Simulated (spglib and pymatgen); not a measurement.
```cif
data_Ce4S8
_chemical_formula_sum 'Ce4 S8'
_space_group_name_H-M_alt 'P21/c'
_space_group_IT_number 14
_space_group_name_Hall '-P 2ybc'
_cell_length_a 8.15076
_cell_length_b 4.08115
_cell_length_c 8.11701
_cell_angle_alpha 90.000
_cell_angle_beta 90.144
_cell_angle_gamma 90.000
loop_
_atom_site_label
_atom_site_type_symbol
_atom_site_symmetry_multiplicity
_atom_site_Wyckoff_symbol
_atom_site_fract_x
_atom_site_fract_y
_atom_site_fract_z
_atom_site_occupancy
Ce1 Ce 4 e 0.22295 0.21244 0.37151 1
S1 S 4 e 0.50296 0.15185 0.10577 1
S2 S 4 e 0.13444 0.73990 0.12562 1
```

Task: With the formal charges Ce +4, S -2, give the electrostatic site potentials and the Ewald energy per formula unit.

Result: Ewald energy -91.46 eV per CeS2 (-8824 kJ/mol). Potentials: Ce (4e) -30.93 V, S (4e at 0.503, 0.152, 0.106) 7.49 V, S (4e at 0.134, 0.740, 0.126) 22.12 V (zero of potential: the cell average). This is the point-charge term alone, without repulsion, polarisation or covalency.

Structure: Materials Project mp-13567, relaxed with DFT. (spglib and pymatgen; tolerance 0.01 Å.)
